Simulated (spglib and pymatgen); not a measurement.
Simulated powder pattern, Cu Kα1, λ = 1.54056 Å (kinematic, ideal powder, no thermal factors, no anomalous dispersion; the 14 strongest lines at most, above 1 %, up to 2θ = 90°):

```json
[
 {"2θ (°)": "15.45", "I/Imax (%)": "23"},
 {"2θ (°)": "23.16", "I/Imax (%)": "81"},
 {"2θ (°)": "23.20", "I/Imax (%)": "57"},
 {"2θ (°)": "23.77", "I/Imax (%)": "56"},
 {"2θ (°)": "31.84", "I/Imax (%)": "34"},
 {"2θ (°)": "33.43", "I/Imax (%)": "100"},
 {"2θ (°)": "36.86", "I/Imax (%)": "66"},
 {"2θ (°)": "38.84", "I/Imax (%)": "78"},
 {"2θ (°)": "41.46", "I/Imax (%)": "57"},
 {"2θ (°)": "42.49", "I/Imax (%)": "48"},
 {"2θ (°)": "43.24", "I/Imax (%)": "46"},
 {"2θ (°)": "44.34", "I/Imax (%)": "24"},
 {"2θ (°)": "60.87", "I/Imax (%)": "36"},
 {"2θ (°)": "67.10", "I/Imax (%)": "24"}
]
```

Pick the candidate that matches the pattern.
A. Ca(CdAs)2, P-3m1 (No. 164), a = b = 4.4139 Å, c = 7.2061 Å, α = β = 90.00°, γ = 120.00°
B. CaCdAu, Pnma (No. 62), a = 7.4791 Å, b = 4.2518 Å, c = 8.9182 Å, α = β = γ = 90.00°
C. PrCdAu, P-62m (No. 189), a = b = 7.9659 Å, c = 4.0110 Å, α = β = 90.00°, γ = 120.00°
D. HoCdAu, P-62m (No. 189), a = b = 7.6652 Å, c = 3.9363 Å, α = β = 90.00°, γ = 120.00°

B, CaCdAu, Pnma (No. 62), a = 7.4791 Å, b = 4.2518 Å, c = 8.9182 Å, α = β = γ = 90.00°

Other candidates: HoCdAu, DFT-relaxed, Materials Project mp-1205778; PrCdAu, DFT-relaxed, Materials Project mp-1205879; Ca(CdAs)2, DFT-relaxed, Materials Project mp-7067.

The structure is the DFT-relaxed one (GGA, GGA+U or r2SCAN) of Materials Project entry mp-569628. (spglib and pymatgen; tolerance 0.01 Å.)
